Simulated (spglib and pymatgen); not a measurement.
# TaGaNi$_{6}$ in P4/mmm

Space group P4/mmm (No. 123); a = b = 3.5960 Å, c = 7.1309 Å, α = β = γ = 90.00°

```tsv
atom	site	symmetry	x	y	z
Ta	1b	4/mmm	0.0000	0.0000	0.5000
Ga	1a	4/mmm	0.0000	0.0000	0.0000
Ni	1c	4/mmm	0.5000	0.5000	0.0000
Ni	1d	4/mmm	0.5000	0.5000	0.5000
Ni	4i	2mm.	0.0000	0.5000	0.2467
```

In a 2×2×2 supercell of the conventional cell, repeated periodically, the Ni atom at (0.5000, 0.5000, 0.5000) of the first cell is replaced by Sc; no atom relaxes.

Question: Give the symmetry of the changed crystal and its independent sites.

Answer: Tetragonal, point group 4/mmm (order 16, from 16), Pearson symbol tP64. Sites in one of the equivalent settings:

Space group P4/mmm (No. 123); a = b = 7.1919 Å, c = 14.2618 Å, α = β = γ = 90.00°

```json
[
 {"atom": "Ta", "site": "4j", "symmetry": "m.2m", "x": "0.2500", "y": "0.2500", "z": "0.0000"},
 {"atom": "Ta", "site": "4k", "symmetry": "m.2m", "x": "0.2500", "y": "0.2500", "z": "0.5000"},
 {"atom": "Ga", "site": "8r", "symmetry": "..m", "x": "0.2500", "y": "0.2500", "z": "0.2500"},
 {"atom": "Ni", "site": "2g", "symmetry": "4mm", "x": "0.0000", "y": "0.0000", "z": "0.2500"},
 {"atom": "Ni", "site": "4i", "symmetry": "2mm.", "x": "0.0000", "y": "0.5000", "z": "0.2500"},
 {"atom": "Ni", "site": "2h", "symmetry": "4mm", "x": "0.5000", "y": "0.5000", "z": "0.2500"},
 {"atom": "Sc", "site": "1a", "symmetry": "4/mmm", "x": "0.0000", "y": "0.0000", "z": "0.0000"},
 {"atom": "Ni", "site": "1b", "symmetry": "4/mmm", "x": "0.0000", "y": "0.0000", "z": "0.5000"},
 {"atom": "Ni", "site": "2f", "symmetry": "mmm.", "x": "0.0000", "y": "0.5000", "z": "0.0000"},
 {"atom": "Ni", "site": "2e", "symmetry": "mmm.", "x": "0.0000", "y": "0.5000", "z": "0.5000"},
 {"atom": "Ni", "site": "1c", "symmetry": "4/mmm", "x": "0.5000", "y": "0.5000", "z": "0.0000"},
 {"atom": "Ni", "site": "1d", "symmetry": "4/mmm", "x": "0.5000", "y": "0.5000", "z": "0.5000"},
 {"atom": "Ni", "site": "8s", "symmetry": ".m.", "x": "0.0000", "y": "0.2500", "z": "0.1266"},
 {"atom": "Ni", "site": "8s", "symmetry": ".m.", "x": "0.0000", "y": "0.2500", "z": "0.3734"},
 {"atom": "Ni", "site": "8t", "symmetry": ".m.", "x": "0.2500", "y": "0.5000", "z": "0.1266"},
 {"atom": "Ni", "site": "8t", "symmetry": ".m.", "x": "0.2500", "y": "0.5000", "z": "0.3734"}
]
```

Structure: Materials Project mp-1217921, relaxed with DFT. (spglib and pymatgen; tolerance 0.01 Å.)
